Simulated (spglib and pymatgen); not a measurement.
# Ce(FeSi)$_{2}$: one structure

```
Ce(FeSi)2
1.0
   -2.00020     2.00020     4.70650
    2.00020    -2.00020     4.70650
    2.00020     2.00020    -4.70650
Ce Fe Si
1 2 2
Cartesian
  0.00000   0.00000   0.00000
  0.00000   2.00021   2.35325
  2.00020   0.00000   2.35325
  0.00000   0.00000   6.00699
  0.00000   0.00000   3.40600
```

**Question.** Compute the reciprocal basis b1, b2, b3 (a_i·b_j = 2π δ_ij).

**Answer.** rows in 1/Å:
```
0.0000  1.5706  0.6675
1.5706  0.0000  0.6675
1.5706  1.5706  0.0000
```

Zone volume 3.293 Å⁻³.

**Question.** How many irreducible k-points remain of a Γ-centred 12×12×12 mesh, with time reversal?

**Answer.** 163 of 1728.

**Question.** Give a standard band path and its points in this reciprocal basis.

**Answer.** One answer among several that fit: the path of Hinuma et al. (seekpath, lattice type tI2): Γ–X, X–P, P–N, N–Γ, Γ–M, M–S, S_0–Γ, X–R, G–M.

```
point       k1      k2       k3
-----  -------  ------  -------
Γ       0.0000  0.0000   0.0000
X       0.0000  0.0000   0.5000
P       0.2500  0.2500   0.2500
N       0.0000  0.5000   0.0000
M       0.5000  0.5000  -0.5000
S       0.2952  0.7048  -0.2952
S_0    -0.2952  0.2952   0.2952
R      -0.0903  0.0903   0.5000
G       0.5000  0.5000  -0.0903
```

Coordinates from mp-3035 of the Materials Project (computed, not measured). Analysis: spglib and pymatgen, 0.01 Å.
